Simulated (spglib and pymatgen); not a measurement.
Space group P-3m1 (No. 164); a = b = 3.728 Å, c = 15.333 Å, α = β = 90.00°, γ = 120.00°

| atom | site | symmetry | x | y | z |
|---|---|---|---|---|---|
| Mn | 2d | 3m. | 0.3333 | 0.6667 | 0.4019 |
| Ga | 2d | 3m. | 0.6667 | 0.3333 | 0.1714 |
| S | 1b | -3m. | 0.0000 | 0.0000 | 0.5000 |
| S | 2d | 3m. | 0.6667 | 0.3333 | 0.3169 |
| S | 2d | 3m. | 0.3333 | 0.6667 | 0.1059 |

What layers does a cut along (100) meet, and what is the surface unit cell?

Surface mesh 3.728 Å × 15.333 Å, angle 90.0°, area 57.16 Å². The stacking repeats (up to a lateral shift) every 3.228 Å. Layers (atoms within 0.1 Å grouped), per mesh:

| layer | height (Å) | atoms | gap to next (Å) |
|---|---|---|---|
| 1 | 0.00 | Ga Mn S2 | 1.08 |
| 2 | 1.08 | S | 1.08 |
| 3 | 2.15 | Ga Mn S2 | 1.08 |

Structure: Materials Project mp-1078896, relaxed with DFT. Worked out with spglib and pymatgen to 0.01 Å.
